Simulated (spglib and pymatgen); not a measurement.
Hg₃(SeCl)₂: cubic, a = 9.2191 Å, b = 9.2191 Å, c = 9.2191 Å, α = 90.00°, β = 90.00°, γ = 90.00°.

Task: Give the spacings of the planes (311) and (2 3 -1) and the angle between them.

Result: d(311) = 2.780 Å, d(2 3 -1) = 2.464 Å, angle between normals 49.9°; both lie in the zone [-4 5 7].

Task: Compute d for (0 1 -1) and (-1 1 3) and their interplanar angle.

Result: d(0 1 -1) = 6.519 Å, d(-1 1 3) = 2.780 Å, angle between normals 115.2°; both lie in the zone [411].

Task: Compute d for (2 -2 3) and (121) and their interplanar angle.

Result: d(2 -2 3) = 2.236 Å, d(121) = 3.764 Å, angle between normals 84.3°; both lie in the zone [-8 1 6].

Structure: Materials Project mp-27851, relaxed with DFT. Worked out with spglib and pymatgen to 0.01 Å.
